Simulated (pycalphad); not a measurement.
An equivalent pycalphad script:

```python
from pycalphad import Database, equilibrium, calculate, variables as v
import numpy as np
db = Database('COST507.tdb')
comps = ['ZN', 'SN', 'VA']
phases = ['BCT_A5', 'HCP_ZN', 'LIQUID']
eq = equilibrium(db, comps, phases, {v.X('SN'): 0.147, v.T: np.arange(900, 299, -25), v.P: 101325, v.N: 1}, output=['HM', 'SM'])
```

Source of the numbers: pycalphad with the COST 507 light-alloy database (1999); pressure 1 atm. The data set is of 1999 and partly superseded. Amounts are mole fractions of atoms.

Results at three of the temperatures:

```
T = 675.00 K, P = 101325 Pa, N = 1 mol of atoms
G = -35064 J/mol, H = 19867 J/mol, S = 81.38 J/(mol K)  (SER reference)
chemical potentials (J/mol): Zn -33020, Sn -46922
phase             fraction      x(Zn)      x(Sn)
LIQUID              1.0000     0.8530     0.1470
```

```
T = 575.00 K, P = 101325 Pa, N = 1 mol of atoms
G = -27813 J/mol, H = 9900 J/mol, S = 65.59 J/(mol K)  (SER reference)
chemical potentials (J/mol): Zn -26578, Sn -34981
phase             fraction      x(Zn)      x(Sn)
HCP_ZN              0.7658     0.9985     0.0015
LIQUID              0.2342     0.3774     0.6226
```

```
T = 500.00 K, P = 101325 Pa, N = 1 mol of atoms
G = -23100 J/mol, H = 6994 J/mol, S = 60.19 J/(mol K)  (SER reference)
chemical potentials (J/mol): Zn -22287, Sn -27820
phase             fraction      x(Zn)      x(Sn)
HCP_ZN              0.8202     0.9993   0.000706
LIQUID              0.1798     0.1857     0.8143
```

Changes of the phase set, refined by bisection:

```csv
T (°C),phases above,phases below
377.5,LIQUID,HCP_ZN + LIQUID
198.6,HCP_ZN + LIQUID,BCT_A5 + HCP_ZN
```

HCP_ZN is hcp (Zn); BCT_A5 is bct (Sn).
